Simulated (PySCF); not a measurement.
Gas-phase reaction: P₂ + 4 O + 2 H ⇌ 2 HPO₂

Method: PySCF energies plus ideal-gas RRHO corrections (1 bar). † marks an energy on the PBE0/def2-TZVP geometry and frequencies; other levels use their own. MP2 and CCSD(T) freeze the core. 6-31G* has spherical d functions here. Open shells (unrestricted): O (multiplicity 3), H (multiplicity 2); the rest are closed-shell singlets. Spin-orbit splitting is ignored; it lowers the true energy and changes the entropy of O. B3LYP is the form with VWN-RPA correlation. HPO₂: computed as isolated molecules; such fragments, hydroxides, amides, oligomers or adducts are transient or little studied in the gas. MP2 isn't extrapolated to the basis-set limit. CCSD(T) isn't extrapolated to the basis-set limit.

ωB97M-V/def2-TZVP† gives ΔH°(298 K) = -2510 kJ.

**Question.** What do CCSD(T)/def2-TZVPP†, MP2/def2-TZVPP†, B3LYP/6-31G* give?

**Answer.** CCSD(T)/def2-TZVPP†: -2396 kJ; MP2/def2-TZVPP†: -2532 kJ; B3LYP/6-31G*: -2331 kJ. For scale, ΔH°(298 K) is -2510 kJ at this level, -2496 kJ at ωB97X-V/def2-TZVP†, and runs from -4049 to -1353 kJ over the 20 levels computed.
